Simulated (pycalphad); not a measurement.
CALPHAD calculation (pycalphad, COST 507 light-alloy database (1999)), 1 atm. The database dates from 1999; later assessments differ in places, in temperatures and in the compounds included. Amounts are mole fractions of atoms. Kinetics are ignored, which matters at the lower temperatures.

Give the equilibrium state of Ti-59.1W (at.%) at 700 K.

BCC_A2, fraction 0.735, with 80.4 W at.%; HCP_A3, fraction 0.265, with 0.01 W at.%.

Give the equilibrium state of Ti-59.1W (at.%) at 3175 K.

LIQUID, fraction 0.832, with 52.7 W at.%; BCC_A2, fraction 0.168, with 90.5 W at.%.

BCC_A2 is bcc; HCP_A3 is hcp.
